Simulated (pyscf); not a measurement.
A first-order saddle from PySCF, ωB97X-D3(BJ)/def2-SVP:

```xyz
7

Al     0.5647     0.6806    -0.2376
C     -1.3797    -0.2169    -0.1012
H     -1.6299    -0.2616    -1.1799
H     -2.2793     0.0891     0.4540
H     -1.0621    -1.2120     0.2716
F      1.3252    -0.3788    -1.2830
H     -0.6854     1.1794     0.5748
```
Charge 0, spin multiplicity 1.

Surface: singlet, charge 0. Lowest wavenumbers (cm⁻¹): 1667i, 19, 167, 202, 442.

**Question.** What reaction is this the transition state of?

**Answer.** `[F][Al]` [singlet] + `[CH4]` <-> `[CH3][AlH][F]`, an insertion read from left to right: C–H broken and Al–C, Al–H formed. At CCSD(T)/def2-TZVPP + ΔMP2(QZVPP) it lies +74.5 kcal/mol from the left side and +84.7 kcal/mol from the right (each side as separated species at their lowest minima found). This is the saddle that the search found; another between the same sides may lie lower. One closed-shell reference is unstable to symmetry breaking; treat the single-reference values with care. The CCSD(T) − MP2 part came from the unnamed code, without density fitting, on the same reference.
